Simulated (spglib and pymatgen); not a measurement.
LiVS2: one structure

```cif
data_LiS2V
_chemical_formula_sum 'Li1 V1 S2'
_space_group_name_H-M_alt 'P-3m1'
_space_group_IT_number 164
_space_group_name_Hall '-P 3 2"'
_cell_length_a 3.48119
_cell_length_b 3.48119
_cell_length_c 6.04862
_cell_angle_alpha 90.000
_cell_angle_beta 90.000
_cell_angle_gamma 120.000
loop_
_atom_site_label
_atom_site_type_symbol
_atom_site_symmetry_multiplicity
_atom_site_Wyckoff_symbol
_atom_site_fract_x
_atom_site_fract_y
_atom_site_fract_z
_atom_site_occupancy
Li1 Li 1 b 0.00000 0.00000 0.50000 1
V1 V 1 a 0.00000 0.00000 0.00000 1
S1 S 2 d 0.66667 0.33333 0.22976 1
```

Problem. List the strongest reflections for Mo Kα radiation (λ = 0.71073 Å).

Solution. Simulated powder pattern, Mo Kα, λ = 0.71073 Å (kinematic, ideal powder, no thermal factors, no anomalous dispersion; the 30 strongest lines at most, above 1 %, up to 2θ = 45°):

```csv
2θ (°),d (Å),I/Imax (%),hkl
6.74,6.049,73,(0001)
13.54,3.015,6.5,(1 0 -1 0)
15.14,2.698,100,(1 0 -1 1)+(0 1 -1 1)
19.16,2.135,81,(1 0 -1 2)+(0 1 -1 2)
23.56,1.741,40,(1 1 -2 0)
24.48,1.676,29,(0 1 -1 3)+(1 0 -1 3)
24.53,1.673,14,(1 1 -2 1)
27.18,1.512,7.3,(0004)
28.12,1.463,15,(0 2 -2 1)+(2 0 -2 1)
30.49,1.352,3.5,(0 1 -1 4)+(1 0 -1 4)
30.54,1.349,18,(0 2 -2 2)+(2 0 -2 2)
34.17,1.210,1.9,(0005)
34.24,1.207,9.7,(2 0 -2 3)+(0 2 -2 3)
36.28,1.142,17,(1 1 -2 4)
36.91,1.123,3.4,(1 0 -1 5)+(0 1 -1 5)
37.01,1.120,12,(2 1 -3 1)+(1 2 -3 1)
38.89,1.068,1.4,(2 0 -2 4)+(0 2 -2 4)
38.93,1.066,16,(2 1 -3 2)+(1 2 -3 2)
41.42,1.005,6.2,(3 0 -3 0)
41.92,0.993,5.6,(1 1 -2 5)
41.98,0.992,9.8,(1 2 -3 3)
42.01,0.991,2.1,(3 0 -3 1)+(0 3 -3 1)
43.64,0.956,5.3,(1 0 -1 6)+(0 1 -1 6)
44.25,0.943,1.9,(0 2 -2 5)+(2 0 -2 5)
```

Coordinates from mp-7543 of the Materials Project (computed, not measured). (spglib and pymatgen; tolerance 0.01 Å.)
